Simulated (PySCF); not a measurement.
Gas-phase reaction: 3 C2Cl4 + C4H8 (isobutene) ⇌ 6 CHCl2 + C4H2

Energies from PySCF, thermal terms from the rigid-rotor harmonic-oscillator model, ideal gas at 1 bar. † marks an energy on the PBE0/def2-TZVP geometry and frequencies; other levels use their own. MP2 and CCSD(T) freeze the core. 6-31G* has spherical d functions here. Open shells (unrestricted): CHCl2 (multiplicity 2); the rest are closed-shell singlets. B3LYP is the form with VWN-RPA correlation. CHCl2: computed as isolated molecules; such fragments, hydroxides, amides, oligomers or adducts are transient or little studied in the gas. MP2 isn't extrapolated to the basis-set limit; its ΔH°(298 K) is 1157.0 kJ in def2-SVP and 1150.8 kJ in def2-TZVPP. CCSD(T) isn't extrapolated to the basis-set limit. The harmonic model lacks anharmonicity and excited electronic states, which grow with temperature; levels with a mode under 35 cm⁻¹ are left out. Internal rotation in C4H8 (isobutene) is treated as a harmonic vibration of one conformer, which makes the entropy rough. Soft modes under 120 cm⁻¹ make the harmonic entropy rough for C2Cl4.

```csv
level,"ΔE electronic, kJ","ΔH°(298 K), kJ","ΔS°(298 K), J/K","ΔG°(600 K), kJ"
B3LYP/6-31G*,1023,977,617,607
BLYP/def2-TZVP†,937,888,627,511
CCSD(T)/def2-SVP†,1134,1085,627,708
HF/6-31G*,723,674,622,300
HF/def2-TZVP†,693,645,627,268
MP2/def2-SVP†,1206,1157,627,780
MP2/def2-TZVPP†,1199,1151,627,774
PBE0/def2-QZVP†,1045,996,627,619
ωB97M-V/def2-TZVP†,1120,1071,627,694
ωB97X-V/def2-TZVP†,1102,1054,627,677
```
ΔH° is lowest at HF/def2-TZVP† and highest at MP2/def2-SVP†. No reference value is set beside these.
